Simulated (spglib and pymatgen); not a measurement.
Simulated powder pattern, Cu Kα, λ = 1.54184 Å (kinematic, ideal powder, no thermal factors, no anomalous dispersion; the 14 strongest lines at most, above 1 %, up to 2θ = 90°):

```
2θ (°)  I/Imax (%)
------  ----------
25.80           25
26.11           73
30.15          100
42.97           34
43.36           35
50.80           14
51.14           25
51.31           12
53.71           17
62.69           11
69.38           11
70.84           13
71.40           14
79.28          9.5
```

Q: Which structure gives this pattern?
(A) Sc6InCo2, Immm (No. 71), a = 8.8864 Å, b = 8.8874 Å, c = 9.3023 Å, α = β = γ = 90.00°
(B) Sc7CoCl12, R-3, hexagonal axes (No. 148), a = b = 13.2346 Å, c = 9.2545 Å, α = β = 90.00°, γ = 120.00°
(C) Sc4Co7Ge6, Im-3m (No. 229), a = b = c = 7.8544 Å, α = β = γ = 90.00°
(D) Sc7CoI12, R-3, hexagonal axes (No. 148), a = b = 15.0498 Å, c = 10.3578 Å, α = β = 90.00°, γ = 120.00°

A: D, Sc7CoI12, R-3, hexagonal axes (No. 148), a = b = 15.0498 Å, c = 10.3578 Å, α = β = 90.00°, γ = 120.00°

Other candidates: Sc4Co7Ge6, DFT-relaxed, Materials Project mp-1190179; Sc7CoCl12, DFT-relaxed, Materials Project mp-1189852; Sc6InCo2, DFT-relaxed, Materials Project mp-1209292.

Coordinates from mp-541175 of the Materials Project (computed, not measured). By spglib and pymatgen, symprec 0.01 Å.
